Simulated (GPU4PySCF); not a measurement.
GPU4PySCF input for Hf(Cp)2(Me)2 (C12H16Hf), SMILES [CH3][Hf+2][CH3].c1cc[cH-]c1.c1cc[cH-]c1 (of its parts, which are bonded in the computed structure), neutral, multiplicity 1, r2SCAN-D4/def2-TZVP. 

```python
import numpy as np
import cupy as cp
from pyscf import gto, lo
from gpu4pyscf import dft
import os
os.environ['JAX_PLATFORMS'] = 'cpu'
from ase import Atoms, units
from ase.calculators.calculator import Calculator, all_changes
from sella import Sella

mol = gto.M(
    atom='''
    Hf    0.20310000    0.08450000    0.04890000
    C    -0.58870000   -1.46090000    2.00780000
    C    -1.48010000   -1.53440000    0.94310000
    C    -2.07140000   -0.28030000    0.88510000
    C    -1.56320000    0.51550000    1.88680000
    C    -0.64540000   -0.16870000    2.61330000
    H     0.02860000   -2.31620000    2.40710000
    H    -1.77420000   -2.43810000    0.39140000
    H    -2.96610000   -0.09390000    0.27630000
    H    -1.97050000    1.53910000    2.15540000
    H    -0.12730000    0.15280000    3.48790000
    C    -0.95950000   -0.63430000   -2.01630000
    C     0.32610000   -1.15190000   -2.17950000
    C     1.17540000   -0.09120000   -2.37320000
    C     0.44310000    1.10790000   -2.35000000
    C    -0.93200000    0.76880000   -2.13240000
    H    -1.85860000   -1.22910000   -2.01290000
    H     0.61320000   -2.20780000   -2.24380000
    H     2.21980000   -0.12330000   -2.61540000
    H     0.80630000    2.10840000   -2.59980000
    H    -1.76360000    1.41930000   -2.18870000
    C     0.81030000    2.18310000    0.56160000
    H     0.94870000    2.33470000    1.64650000
    H    -0.02910000    2.88030000    0.25860000
    H     1.74440000    2.52350000    0.10160000
    C     2.14220000   -0.80220000    0.64110000
    H     2.12280000   -1.90730000    0.44040000
    H     2.43070000   -0.64040000    1.63060000
    H     2.99050000   -0.43720000   -0.00770000
    ''',
    basis='def2-TZVP',
    ecp={'Hf': 'def2-tzvp'},
    charge=0,
    spin=0,
    max_memory=12000,
    verbose=3,
)
mf = dft.RKS(mol, xc='r2scan').density_fit(auxbasis='def2-universal-jkfit')
mf.disp = 'd4'
mf.cphf_grids.atom_grid, mf.cphf_grids.prune = (75, 302), None
mf.grids.atom_grid = (99, 590)
mf.conv_tol = 1e-9
mf.max_cycle = 100
mf.kernel()
grad = mf.nuc_grad_method()
scan = grad.as_scanner()
scan.verbose = scan.base.verbose = 0
class SCF(Calculator):
    implemented_properties = ['energy', 'forces']
    def calculate(self, atoms=None, properties=None, system_changes=all_changes):
        super().calculate(atoms, properties, system_changes)
        e, g = scan(mol.set_geom_(self.atoms.positions, unit='Angstrom', inplace=False))
        assert scan.converged
        self.results = {'energy': float(e) * units.Hartree, 'forces': -np.asarray(g) * units.Hartree / units.Bohr}
atoms = Atoms(mol.elements, mol.atom_coords(unit='Angstrom'), calculator=SCF())
conv = Sella(atoms, order=0, internal=True, allow_fragments=True).run(fmax=0.005, steps=200)
mol_eq = mol.set_geom_(atoms.positions, unit='Angstrom', inplace=False)
print(mol_eq.tostring(format='xyz'))
mf.reset(mol_eq)
mf.verbose = 3
mf.kernel()
```

Output:

```
converged SCF energy = -514.88005149138
     Step          Energy         fmax         cmax       rtrust          rho
Sella   0   -14010.599837       4.5338       0.0000       0.1000       1.0000
Sella   1   -14011.137936       4.5338       0.0000       0.1000       1.2377
Sella   2   -14011.278936       1.1263       0.0000       0.1000       1.4086
Sella   3   -14011.365091       0.6701       0.0000       0.1000       1.3573
Sella   4   -14011.408732       0.6726       0.0000       0.1000       1.3473
Sella   5   -14011.427409       0.5207       0.0000       0.1000       1.2965
Sella   6   -14011.434627       0.2523       0.0000       0.1000       1.4059
Sella   7   -14011.439796       0.2032       0.0000       0.1000       1.3880
Sella   8   -14011.442750       0.1696       0.0000       0.1000       1.3404
Sella   9   -14011.444038       0.1233       0.0000       0.1000       1.3749
Sella  10   -14011.444739       0.0783       0.0000       0.1000       1.3753
Sella  11   -14011.445133       0.0674       0.0000       0.1000       1.3430
Sella  12   -14011.445358       0.0595       0.0000       0.1000       1.3963
Sella  13   -14011.445557       0.0522       0.0000       0.1000       1.4570
Sella  14   -14011.445764       0.0440       0.0000       0.1000       1.4379
Sella  15   -14011.445923       0.0338       0.0000       0.1000       1.4210
Sella  16   -14011.446030       0.0247       0.0000       0.1000       1.4621
Sella  17   -14011.446130       0.0242       0.0000       0.1000       1.4912
Sella  18   -14011.446248       0.0162       0.0000       0.1000       1.5049
Sella  19   -14011.446390       0.0203       0.0000       0.1000       1.5302
Sella  20   -14011.446553       0.0233       0.0000       0.1000       1.5769
Sella  21   -14011.446743       0.0257       0.0000       0.1000       1.6319
Sella  22   -14011.447003       0.0354       0.0000       0.1000       1.6730
Sella  23   -14011.447443       0.0506       0.0000       0.1000       1.6633
Sella  24   -14011.448154       0.0765       0.0000       0.1000       1.4491
Sella  25   -14011.448956       0.1232       0.0000       0.1000       1.3934
Sella  26   -14011.450092       0.1549       0.0000       0.1000       1.3881
Sella  27   -14011.451218       0.1854       0.0000       0.1000       1.3178
Sella  28   -14011.451616       0.1900       0.0000       0.1000       0.3443
Sella  29   -14011.452707       0.2351       0.0000       0.1000       1.1399
Sella  30   -14011.453557       0.1933       0.0000       0.1000       1.5672
Sella  31   -14011.455299       0.1781       0.0000       0.1000       0.8521
Sella  32   -14011.454750       0.1133       0.0000       0.0759      -0.6595
Sella  33   -14011.456022       0.1941       0.0000       0.0759       0.8212
Sella  34   -14011.456259       0.0985       0.0000       0.0759       1.6005
Sella  35   -14011.456745       0.0896       0.0000       0.0759       1.1419
Sella  36   -14011.456898       0.0643       0.0000       0.0759       1.7244
Sella  37   -14011.457132       0.0543       0.0000       0.0759       1.2262
Sella  38   -14011.457182       0.0344       0.0000       0.0759       1.7395
Sella  39   -14011.457246       0.0281       0.0000       0.0759       1.4213
Sella  40   -14011.457272       0.0151       0.0000       0.0759       1.6680
Sella  41   -14011.457290       0.0131       0.0000       0.0759       1.5736
Sella  42   -14011.457303       0.0088       0.0000       0.0759       1.7797
Sella  43   -14011.457310       0.0073       0.0000       0.0759       1.6164
Sella  44   -14011.457318       0.0060       0.0000       0.0759       1.9743
Sella  45   -14011.457327       0.0063       0.0000       0.0759       1.7695
Sella  46   -14011.457336       0.0059       0.0000       0.0759       1.9451
29
XYZ from PySCF
Hf          0.13846160        0.04695730        0.03919807
C          -0.66469836       -1.38537268        1.99509271
C          -1.67922947       -1.40779787        1.01026552
C          -2.22680671       -0.10132627        0.91830257
C          -1.54306998        0.72254480        1.84019080
C          -0.57473040       -0.06950686        2.49860248
H          -0.04851684       -2.22071821        2.29113955
H          -1.99762780       -2.27231344        0.44624301
H          -3.03306663        0.20459225        0.26803563
H          -1.71096552        1.77761669        1.99755102
H           0.13217024        0.27928651        3.23729815
C          -0.73480777       -0.92770311       -2.12240374
C           0.67183689       -1.01619108       -2.22127591
C           1.18828712        0.29804161       -2.28548455
C           0.10390866        1.20098889       -2.23906145
C          -1.08745923        0.44745528       -2.12896718
H          -1.42205144       -1.75905411       -2.06634165
H           1.25414554       -1.92558190       -2.22142593
H           2.23401181        0.56544380       -2.33065572
H           0.17507826        2.27792787       -2.25675492
H          -2.08974399        0.84760416       -2.08335167
C           0.91343037        2.11177687        0.55353315
H           1.19046674        2.16688029        1.61270209
H           0.20058823        2.92468307        0.37022602
H           1.80945719        2.33774542       -0.03695440
C           2.01188272       -1.11002771        0.56911931
H           1.92786720       -2.19601413        0.44198423
H           2.28155377       -0.93396410        1.61741833
H           2.85512776       -0.78327332       -0.05042552
converged SCF energy = -514.911564001694
```

The calculation finished and met its thresholds.
